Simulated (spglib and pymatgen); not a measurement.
**LaFeSi2 in Cmcm**

Space group Cmcm (No. 63); a = 4.163 Å, b = 17.116 Å, c = 4.042 Å, α = 90.00°, β = 90.00°, γ = 90.00°

```csv
atom,site,symmetry,x,y,z
La,4c,m2m,0.0000,0.1086,0.2500
Fe,4c,m2m,0.0000,0.2502,0.7500
Si,4c,m2m,0.0000,0.3081,0.2500
Si,4c,m2m,0.0000,0.4624,0.2500
```

Problem. How many optical modes are there at Γ, of which symmetry, and which show in IR and Raman spectra?

Solution. Point group mmm, 8 atoms in the primitive cell, 24 modes. Γ = 4Ag + 4B1g + 4B3g + 4B1u + 4B2u + 4B3u. Acoustic: B1u + B2u + B3u. IR active: 3B1u + 3B2u + 3B3u. Raman active: 4Ag + 4B1g + 4B3g. Silent: none. (Labels as in phonopy's character tables, standard setting.)

Structure: Materials Project mp-1080643, relaxed with DFT. Analysis: spglib and pymatgen, 0.01 Å.
